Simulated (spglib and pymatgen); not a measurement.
# Ag$_{2}$P$_{2}$PbO$_{7}$ structure problem

```
Ag2P2PbO7
1.0
    5.50616     0.00000     0.00000
   -2.58275     6.61914     0.00000
   -0.59379    -3.67398     9.73708
Ag P Pb O
4 4 2 14
Direct
  0.66320   0.89600   0.19370
  0.33680   0.10400   0.80630
  0.90830   0.22990   0.97300
  0.09170   0.77010   0.02700
  0.49050   0.36490   0.16340
  0.50950   0.63510   0.83660
  0.72990   0.84730   0.63820
  0.27010   0.15270   0.36180
  0.85670   0.36720   0.63100
  0.14330   0.63280   0.36900
  0.78120   0.08370   0.72740
  0.21880   0.91630   0.27260
  0.69220   0.83950   0.95570
  0.30780   0.16050   0.04430
  0.02640   0.20540   0.34090
  0.97360   0.79460   0.65910
  0.21670   0.54850   0.85110
  0.78330   0.45150   0.14890
  0.61950   0.45700   0.80680
  0.38050   0.54300   0.19320
  0.49560   0.69530   0.69750
  0.50440   0.30470   0.30250
  0.61300   0.79200   0.48940
  0.38700   0.20800   0.51060
```

Task: Compute the reciprocal basis b1, b2, b3 (a_i·b_j = 2π δ_ij).

Result: rows in 1/Å:
```
1.1411  0.4453  0.2376
0.0000  0.9492  0.3582
0.0000  0.0000  0.6453
```

Zone volume 0.6990 Å⁻³.

Task: How many irreducible k-points remain of a Γ-centred 8×6×4 mesh, with time reversal?

Result: 100 of 192.

Structure: Materials Project mp-557644, relaxed with DFT. By spglib and pymatgen, symprec 0.01 Å.
